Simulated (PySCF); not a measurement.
Gas-phase reaction: 2 SiHCl3 ⇌ SiH2Cl + SiCl + 4 Cl

Computed with PySCF and rigid-rotor harmonic-oscillator thermochemistry at 1 bar. † marks an energy on the PBE0/def2-TZVP geometry and frequencies. MP2 freezes the core. Open shells (unrestricted): SiH2Cl (multiplicity 2), SiCl (multiplicity 2), Cl (multiplicity 2); the rest are closed-shell singlets. Spin-orbit splitting is ignored; it lowers the true energy and changes the entropy of SiCl, Cl. B3LYP is the form with VWN-RPA correlation. SiH2Cl: computed as isolated molecules; such fragments, hydroxides, amides, oligomers or adducts are transient or little studied in the gas. MP2 isn't extrapolated to the basis-set limit.

MP2/def2-SVP† gives ΔH°(298 K) = 1562 kJ.

What do B3LYP/def2-TZVP†, PBE0/def2-QZVP†, M06-2X/def2-TZVP† give?

B3LYP/def2-TZVP†: 1543 kJ; PBE0/def2-QZVP†: 1623 kJ; M06-2X/def2-TZVP†: 1644 kJ. For scale, ΔH°(298 K) is 1562 kJ at this level, 1669 kJ at ωB97M-V/def2-TZVP†, and runs from 1168 to 1868 kJ over the 20 levels computed.
